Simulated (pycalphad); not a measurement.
CALPHAD calculation (pycalphad, COST 507 light-alloy database (1999)), 1 atm. These are 1990s assessments: newer ones move some temperatures and phases. Phase fractions are per mole of atoms.

Problem. Give the equilibrium state of Al-0.6567Li-6.429Cu (wt.%) at 800 K.

Solution. fcc, fraction 0.982, with 0.64 Li, 5.2 Cu wt.%; ALCULI_TB, fraction 0.014, with 1.5 Li, 54.8 Cu wt.%; ALCU_THETA, fraction 0.004, with no Li, 52.6 Cu wt.%.

Problem. Give the equilibrium state of Al-0.6567Li-6.429Cu (wt.%) at 750 K.

Solution. fcc, fraction 0.951, with 0.60 Li, 3.0 Cu wt.%; ALCULI_TB, fraction 0.049, with 1.5 Li, 54.8 Cu wt.%.

Database names, with the compositions (at.%) that they take in these runs: ALCULI_TB: Al 60 Cu 32 Li 8; ALCU_THETA: Al 68 Cu 32. An entry "none" or "no" means that the model of the phase leaves that element out.
